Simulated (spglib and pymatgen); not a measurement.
Simulated powder pattern, Fe Kα, λ = 1.93735 Å (kinematic, ideal powder, no thermal factors, no anomalous dispersion; the 14 strongest lines at most, above 1 %, up to 2θ = 90°):

| 2θ (°) | I/Imax (%) |
|---|---|
| 18.61 | 8.7 |
| 26.43 | 52 |
| 32.52 | 64 |
| 37.73 | 100 |
| 41.26 | 4.1 |
| 46.65 | 22 |
| 54.42 | 69 |
| 61.49 | 13 |
| 64.84 | 24 |
| 68.11 | 23 |
| 74.44 | 14 |
| 80.58 | 11 |
| 86.61 | 6.1 |
| 89.60 | 10 |

Question: Pick the candidate that matches the pattern.
(A) Cs2YInCl6, Fm-3m (No. 225), a = b = c = 11.4449 Å, α = β = γ = 90.00°
(B) Cs2YTlBr6, Fm-3m (No. 225), a = b = c = 12.0443 Å, α = β = γ = 90.00°
(C) Cs2YInBr6, Fm-3m (No. 225), a = b = c = 11.9843 Å, α = β = γ = 90.00°

Answer: C, Cs2YInBr6, Fm-3m (No. 225), a = b = c = 11.9843 Å, α = β = γ = 90.00°

Other candidates: Cs2YInCl6, DFT-relaxed, Materials Project mp-1112628; Cs2YTlBr6, DFT-relaxed, Materials Project mp-1112106.

Structure: Materials Project mp-1113063, relaxed with DFT. By spglib and pymatgen, symprec 0.01 Å.
